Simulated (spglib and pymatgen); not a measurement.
**HfBi₂ structure problem**

```cif
data_Bi16Hf8
_chemical_formula_sum 'Hf8 Bi16'
_space_group_name_H-M_alt 'Pnnm'
_space_group_IT_number 58
_space_group_name_Hall '-P 2 2n'
_cell_length_a 10.23329
_cell_length_b 15.63414
_cell_length_c 4.02521
_cell_angle_alpha 90.000
_cell_angle_beta 90.000
_cell_angle_gamma 90.000
loop_
_atom_site_label
_atom_site_type_symbol
_atom_site_symmetry_multiplicity
_atom_site_Wyckoff_symbol
_atom_site_fract_x
_atom_site_fract_y
_atom_site_fract_z
_atom_site_occupancy
Hf1 Hf 4 g 0.66114 0.00522 0.00000 1
Hf2 Hf 4 g 0.47773 0.25389 0.00000 1
Bi1 Bi 4 g 0.37499 0.44349 0.00000 1
Bi2 Bi 4 g 0.15402 0.15030 0.00000 1
Bi3 Bi 4 g 0.76484 0.19968 0.00000 1
Bi4 Bi 4 g 0.01406 0.60722 0.00000 1
```

Question: Which lines does a powder of this crystal give with Fe Kα radiation (λ = 1.93735 Å)?

Answer: Simulated powder pattern, Fe Kα, λ = 1.93735 Å (kinematic, ideal powder, no thermal factors, no anomalous dispersion; the 30 strongest lines at most, above 1 %, up to 2θ = 90°):

| 2θ (°) | d (Å) | I/Imax (%) | hkl |
|---|---|---|---|
| 33.79 | 3.333 | 13 | (310) |
| 35.41 | 3.186 | 6.2 | (031) |
| 36.41 | 3.101 | 41 | (211) |
| 37.14 | 3.042 | 19 | (131) |
| 38.58 | 2.933 | 35 | (221) |
| 39.68 | 2.854 | 24 | (330) |
| 41.98 | 2.704 | 91 | (141)+(231) |
| 42.58 | 2.668 | 19 | (250) |
| 44.29 | 2.570 | 11 | (340) |
| 44.34 | 2.567 | 20 | (311) |
| 45.12 | 2.525 | 21 | (160) |
| 46.20 | 2.469 | 100 | (321)+(051) |
| 46.96 | 2.431 | 20 | (420) |
| 49.31 | 2.322 | 19 | (260) |
| 49.70 | 2.305 | 9.7 | (350) |
| 57.54 | 2.013 | 35 | (002) |
| 59.47 | 1.953 | 7.2 | (071) |
| 64.09 | 1.826 | 9.0 | (280)+(460) |
| 64.59 | 1.813 | 9.5 | (540) |
| 64.63 | 1.812 | 7.7 | (511) |
| 68.89 | 1.713 | 6.5 | (190) |
| 71.74 | 1.653 | 6.2 | (541) |
| 72.16 | 1.645 | 9.4 | (332) |
| 74.15 | 1.607 | 8.4 | (252) |
| 75.37 | 1.585 | 5.4 | (342) |
| 75.97 | 1.574 | 12 | (162)+(412) |
| 77.22 | 1.552 | 14 | (471) |
| 77.34 | 1.550 | 10 | (422) |
| 79.13 | 1.521 | 11 | (262) |
| 79.43 | 1.516 | 5.5 | (352) |

Coordinates from mp-1192314 of the Materials Project (computed, not measured). By spglib and pymatgen, symprec 0.01 Å.
